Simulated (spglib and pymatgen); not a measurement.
TiSiRu structure problem

Space group Pnma (No. 62); a = 6.099 Å, b = 3.954 Å, c = 7.268 Å, α = β = γ = 90.00°

```tsv
atom	site	symmetry	x	y	z
Ti	4c	.m.	0.0197	0.2500	0.1863
Si	4c	.m.	0.2241	0.7500	0.3758
Ru	4c	.m.	0.1651	0.2500	0.5559
```

**Question.** List the spots of the zero-order Laue zone for the beam along [010].

**Answer.** one of each Friedel pair, out to 0.55 1/Å (kinematic intensities, thin crystal, no double diffraction; above 0.5 % of the strongest):

| hkl | g (1/Å) | d (Å) | I (%) |
|---|---|---|---|
| 101 | 0.214 | 4.672 | 9.7 |
| 1 0 -1 | 0.214 | 4.672 | 9.7 |
| 002 | 0.275 | 3.634 | 8.8 |
| 102 | 0.320 | 3.122 | 1.2 |
| 1 0 -2 | 0.320 | 3.122 | 1.2 |
| 200 | 0.328 | 3.050 | 9.7 |
| 202 | 0.428 | 2.336 | 52 |
| 2 0 -2 | 0.428 | 2.336 | 52 |
| 103 | 0.444 | 2.252 | 47 |
| 1 0 -3 | 0.444 | 2.252 | 47 |
| 301 | 0.511 | 1.958 | 100 |
| 3 0 -1 | 0.511 | 1.958 | 100 |
| 203 | 0.527 | 1.897 | 28 |
| 2 0 -3 | 0.527 | 1.897 | 28 |
| 004 | 0.550 | 1.817 | 3.9 |

Structure: Materials Project mp-505822, relaxed with DFT. Analysis: spglib and pymatgen, 0.01 Å.
